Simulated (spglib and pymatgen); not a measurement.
Simulated powder pattern, Co Kα, λ = 1.79026 Å (kinematic, ideal powder, no thermal factors, no anomalous dispersion; the 14 strongest lines at most, above 1 %, up to 2θ = 90°):

```tsv
2θ (°)	I/Imax (%)
39.04	16
39.46	19
40.90	35
42.41	28
44.33	100
44.63	85
45.77	57
46.79	77
51.62	57
51.89	20
55.37	19
63.06	16
67.53	25
77.46	15
```

Question: Which structure gives this pattern?
A) Mg5Sc, Amm2 (No. 38), a = 5.1617 Å, b = 3.2838 Å, c = 16.2533 Å, α = β = γ = 90.00°
B) ScZn3, Fm-3m (No. 225), a = b = c = 6.3128 Å, α = β = γ = 90.00°
C) Sc3Ga5, Pnma (No. 62), a = 10.9799 Å, b = 9.2067 Å, c = 5.7231 Å, α = β = γ = 90.00°
D) Sc3Ga2, I4/mcm (No. 140), a = b = 10.8353 Å, c = 13.9071 Å, α = β = γ = 90.00°

Answer: C, Sc3Ga5, Pnma (No. 62), a = 10.9799 Å, b = 9.2067 Å, c = 5.7231 Å, α = β = γ = 90.00°

Other candidates: Sc3Ga2, DFT-relaxed, Materials Project mp-30666; ScZn3, DFT-relaxed, Materials Project mp-973143; Mg5Sc, DFT-relaxed, Materials Project mp-1185829.

The structure is the DFT-relaxed one (GGA, GGA+U or r2SCAN) of Materials Project entry mp-1200767. Worked out with spglib and pymatgen to 0.01 Å.
